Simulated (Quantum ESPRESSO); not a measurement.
Cs2RbScBr6, space group I4/mmm (No. 139):

```
Cs2RbScBr6
1.0
    0.00000     5.88889     6.06734
    5.88889     0.00000     6.06734
    5.88889     5.88889     0.00000
Cs Rb Sc Br
2 1 1 6
Cartesian
  8.83333   8.83333   9.10101
  2.94444   2.94444   3.03367
  5.88889   5.88889   6.06734
  0.00000   0.00000   0.00000
  2.64627   5.88889   6.06734
  9.13150   5.88889   6.06734
  5.88889   2.64627   6.06734
  5.88889   9.13150   6.06734
  5.88889   5.88889   2.69036
  5.88889   5.88889   9.44431
```
The cell was made here from a computed Materials Project entry: strained by +2 % along the cube axis and by -1 % across it, atoms relaxed (PBE without dispersion, pw.x of a modified build of Quantum ESPRESSO, symmetry kept). The parent is Cs2RbScBr6 in Fm-3m; whether this form has been observed was not checked. Stability against distortions was not tested. The run has no spin polarisation.

```tsv
site	Wyckoff letter	site symmetry
Cs	d	-4m2
Rb	b	4/mmm
Sc	a	4/mmm
Br1	h	m2m
Br2	e	4mm
```

Cores are frozen. Against all-electron runs on small test molecules, this scheme's |Vzz| missed by −11 % on Sc, −5 % on Br. Rb had no test against all-electron runs.

Where does symmetry force the field gradient to vanish or to be axial, and what does PBE PAW (JTH datasets; density from pw.x of Quantum ESPRESSO, gradients reconstructed from it by a script) give?


| site | by symmetry | Vzz (a.u.) | η_Q |
|---|---|---|---|
| Cs | axial, η = 0 (an axis of order 3 or more) | under 0.02 | – |
| Rb | axial, η = 0 (an axis of order 3 or more) | 0.147 | 0.00 |
| Sc | axial, η = 0 (an axis of order 3 or more) | 0.084 | 0.00 |
| Br1 | η is free | 1.142 | 0.09 |
| Br2 | axial, η = 0 (an axis of order 3 or more) | 1.241 | 0.00 |
